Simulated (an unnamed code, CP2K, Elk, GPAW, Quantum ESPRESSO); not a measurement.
TiAu (P1, 2 atoms in the cell) computed with different codes at matched settings

Self-consistent single point, at a second geometry (lattice scaled by 0.98). First geometry:

```xyz
2
Lattice="3.2789 0.0000 0.0000 0.0000 3.2789 0.0000 0.0000 0.0000 3.2789" Properties=species:S:1:pos:R:3 pbc="T T T"
Ti     1.6742     1.6543     1.6772
Au    -0.0347    -0.0149    -0.0377
```
Moments meant for the start (each program seeds them in its own way; μB, in the order of the atoms Ti Au): 1.0 0.0.

Shared settings, as the unnamed code writes them: kpoints.mp_grid.grid = 6 6 6; scf.occupations.method = fermi_dirac; scf.occupations.width = 0.1 eV. Potentials and cutoffs stand in the table.

| code | model | ΔF from the first geometry (meV/atom) | pressure (GPa) | largest force (eV/Å) | cutoff |
|---|---|---|---|---|---|
| unnamed code | LDA (PW92), PAW files made with PBE | -47.6 | -3.06 | 0.306 | default |
| GPAW | LDA (Perdew-Wang 92), GPAW PAW datasets LDA (gpaw-data 1.0.1) | -40.3 | -2.11 | 0.327 | 800 eV |
| Quantum ESPRESSO | LDA (PZ), GBRV 1.5 ultrasoft (LDA) pseudopotentials | -48.5 | -3.24 | 0.309 | 50 Ry |
| CP2K | LDA (Pade form), GPW, DZVP-MOLOPT-SR-GTH basis, GTH-PADE potentials (GTH_POTENTIALS) | -30.1 | -0.05 | 0.352 | grid 600 Ry |
| Elk | LDA (PW92), all-electron FP-LAPW, Elk's shipped species files, default APW+lo basis | -60.5 | – | – | default |

A dash marks a value that a program does not give, or that is left out as unsure.

On the unnamed code's run: spin-orbit coupling is off. The starting moments vanished: the run ended non-magnetic. The program warned that a starting moment was not kept.

The spread over the programs that give each value: ΔF from the first geometry within 30.4 meV/atom; pressure within 3.19 GPa; largest force within 0.046 eV/Å.

CP2K uses small atom-centred bases, whose incompleteness enters pressures, forces and empty levels differently from a plane-wave cutoff. Elk treats all electrons, but the usual bases taken here (sphere radii, linearisation, local orbitals, empty states) were not tested for convergence, so the values are no reference for the others. The unnamed code's pressure is given at a fixed set of plane waves, as the other plane-wave codes print theirs; with its correction for the finite basis it is -3.02 GPa. The same LDA comes in different parametrisations, which differ slightly. In the pressure, CP2K (by 3.01) lies more than 1 GPa from the median of the plane-wave programs.

The starting cell comes from a database of computed structures (which also holds hypothetical and non-ambient phases and stackings), without a prior relaxation at this level. Its atoms were displaced at random from the sites of space group no. 221. For this run, on top of that: lattice scaled by 0.98.

Keys are those of the unnamed code.
